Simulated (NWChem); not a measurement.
System meant: CH₂GaNO; SMILES O=C=[N][GaH2]

The following NWChem deck was run.

```
start job
memory heap 200 mb stack 900 mb global 1100 mb
geometry units angstroms noautoz
  Ga    -0.000001    -0.001863    -1.126264
  H     -0.000005     1.536795    -1.426231
  H      0.000004    -1.218164    -2.106093
  N      0.000001    -0.485413     0.669492
  C      0.000000    -0.041474     1.797063
  O      0.000001     0.317436     2.920561
end
basis spherical
  * library def2-svp
end
dft
  odft
  mult 2
  xc b3lyp
  iterations 150
  mulliken
end
task dft energy
```

End of the output:

```
 Summary of "ao basis" -> "ao basis" (spherical)
 ------------------------------------------------------------------------------
       Tag                 Description            Shells   Functions and Types
 ---------------- ------------------------------  ------  ---------------------
 Ga                         def2-svp                12       32   5s4p3d
 H                          def2-svp                 3        5   2s1p
 N                          def2-svp                 6       14   3s2p1d
 C                          def2-svp                 6       14   3s2p1d
 O                          def2-svp                 6       14   3s2p1d

 Summary of "ao basis" -> "ao basis" (spherical)
 ------------------------------------------------------------------------------
       Tag                 Description            Shells   Functions and Types
 ---------------- ------------------------------  ------  ---------------------
 Ga                         def2-svp                12       32   5s4p3d
 H                          def2-svp                 3        5   2s1p
 N                          def2-svp                 6       14   3s2p1d
 C                          def2-svp                 6       14   3s2p1d
 O                          def2-svp                 6       14   3s2p1d

      Symmetry analysis of basis
      --------------------------

        a'         60
        a"         24

  number of electrons :                   54
  multiplicity        :                    2
 ------------------------------------------------------------------------
  no. of electrons and multiplicity not compatible                  54
 ------------------------------------------------------------------------
 ------------------------------------------------------------------------
  current input line :
    21: task dft energy
 ------------------------------------------------------------------------
 ------------------------------------------------------------------------
 There is an error in the input file
 ------------------------------------------------------------------------
 For more information see the NWChem manual at https://nwchemgit.github.io

0: no. of electrons and multiplicity not compatible:Received an Error in Communication
```

Problem. What is wrong, and how is it mended?

Solution. The input was rejected before any calculation. Cause: the multiplicity doesn't fit the number of electrons (an even count wants an odd multiplicity, and the reverse). This input runs:
```
start job
memory heap 200 mb stack 900 mb global 1100 mb
geometry units angstroms noautoz
  Ga    -0.000001    -0.001863    -1.126264
  H     -0.000005     1.536795    -1.426231
  H      0.000004    -1.218164    -2.106093
  N      0.000001    -0.485413     0.669492
  C      0.000000    -0.041474     1.797063
  O      0.000001     0.317436     2.920561
end
basis spherical
  * library def2-svp
end
dft
  xc b3lyp
  iterations 150
  mulliken
end
task dft energy
```
It converges to -2093.83547 Ha (B3LYP/def2-SVP).
